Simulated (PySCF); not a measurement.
Gas-phase reaction: 3 SnO + 4 CH2OH → 3 Sn(OH)2 + C3H4 (cyclic) + HCHO (formaldehyde)

Computed with PySCF (xtb for GFN2) and rigid-rotor harmonic-oscillator thermochemistry at 1 bar. † marks an energy on the PBE0/def2-TZVP geometry and frequencies; other levels use their own. MP2 and CCSD(T) freeze the core. Open shells (unrestricted): CH2OH (multiplicity 2); the rest are closed-shell singlets. GFN2 has no spin-polarisation term. B3LYP is the form with VWN-RPA correlation. Sn: scalar-relativistic def2 core potential, no spin-orbit coupling. No R ln 2 is added for the mirror-image form of CH2OH. Sn(OH)2: computed as isolated molecules; such fragments, hydroxides, amides, oligomers or adducts are transient or little studied in the gas. MP2 isn't extrapolated to the basis-set limit; its ΔH°(298 K) is -884.5 kJ in def2-SVP and -952.4 kJ in def2-TZVPP. CCSD(T) isn't extrapolated to the basis-set limit; its ΔH°(298 K) is -885.9 kJ in def2-SVP and -953.3 kJ in def2-TZVPP. The harmonic model lacks anharmonicity and excited electronic states, which grow with temperature; levels with a mode under 35 cm⁻¹ are left out. Internal rotation in CH2OH, Sn(OH)2 is treated as a harmonic vibration of one conformer, which makes the entropy rough. Warning, large T1 diagnostic: SnO (CCSD(T)/def2-SVP†, CCSD(T)/def2-TZVPP†).

```json
[
 {"level": "B3LYP/def2-TZVP†", "ΔE electronic, kJ": "-930", "ΔH°(298 K), kJ": "-926", "ΔS°(298 K), J/K": "-312", "ΔG°(2500 K), kJ": "-219"},
 {"level": "CCSD(T)/def2-SVP†", "ΔE electronic, kJ": "-890", "ΔH°(298 K), kJ": "-886", "ΔS°(298 K), J/K": "-312", "ΔG°(2500 K), kJ": "-179"},
 {"level": "CCSD(T)/def2-TZVPP†", "ΔE electronic, kJ": "-957", "ΔH°(298 K), kJ": "-953", "ΔS°(298 K), J/K": "-312", "ΔG°(2500 K), kJ": "-246"},
 {"level": "GFN2-xTB", "ΔE electronic, kJ": "-1047", "ΔH°(298 K), kJ": "-1045", "ΔS°(298 K), J/K": "-286", "ΔG°(2500 K), kJ": "-417"},
 {"level": "HF/def2-TZVP†", "ΔE electronic, kJ": "-919", "ΔH°(298 K), kJ": "-915", "ΔS°(298 K), J/K": "-312", "ΔG°(2500 K), kJ": "-208"},
 {"level": "M06-2X/def2-TZVP†", "ΔE electronic, kJ": "-1101", "ΔH°(298 K), kJ": "-1097", "ΔS°(298 K), J/K": "-312", "ΔG°(2500 K), kJ": "-390"},
 {"level": "MP2/def2-TZVPP†", "ΔE electronic, kJ": "-956", "ΔH°(298 K), kJ": "-952", "ΔS°(298 K), J/K": "-312", "ΔG°(2500 K), kJ": "-245"},
 {"level": "PBE0/def2-TZVP", "ΔE electronic, kJ": "-960", "ΔH°(298 K), kJ": "-956", "ΔS°(298 K), J/K": "-312", "ΔG°(2500 K), kJ": "-249"},
 {"level": "ωB97X-V/def2-TZVP†", "ΔE electronic, kJ": "-1015", "ΔH°(298 K), kJ": "-1011", "ΔS°(298 K), J/K": "-312", "ΔG°(2500 K), kJ": "-304"}
]
```
ΔH° is lowest at M06-2X/def2-TZVP† and highest at CCSD(T)/def2-SVP†. No reference value is set beside these.
